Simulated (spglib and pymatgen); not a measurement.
## CsCoCuF6: a form to analyse

```
CsCoCuF6
1.0
   -3.64270     3.74758     5.16463
    3.64270    -3.74758     5.16463
    3.64270     3.74758    -5.16463
Cs Co Cu F
2 2 2 12
Direct
  0.87640   0.12640   0.75000
  0.12360   0.87360   0.25000
  0.50000   0.50000   0.50000
  0.50000   0.00000   0.00000
  0.50000   0.50000   0.00000
  0.00000   0.50000   0.50000
  0.42940   0.17940   0.25000
  0.57060   0.82060   0.75000
  0.81890   0.56890   0.25000
  0.18110   0.43110   0.75000
  0.81820   0.18100   0.24920
  0.18180   0.81900   0.75080
  0.18180   0.43100   0.36280
  0.81820   0.56900   0.63720
  0.43180   0.56900   0.25080
  0.56820   0.43100   0.74920
  0.56820   0.81900   0.13720
  0.43180   0.18100   0.86280
```

**Question.** Compute the reciprocal basis b1, b2, b3 (a_i·b_j = 2π δ_ij).

**Answer.** rows in 1/Å:
```
0.0000  0.8383  0.6083
0.8624  0.0000  0.6083
0.8624  0.8383  0.0000
```

Zone volume 0.8796 Å⁻³.

**Question.** How many irreducible k-points remain of a Γ-centred 5×5×5 mesh, with time reversal?

**Answer.** 27 of 125.

Coordinates from mp-1225979 of the Materials Project (computed, not measured). (spglib and pymatgen; tolerance 0.01 Å.)
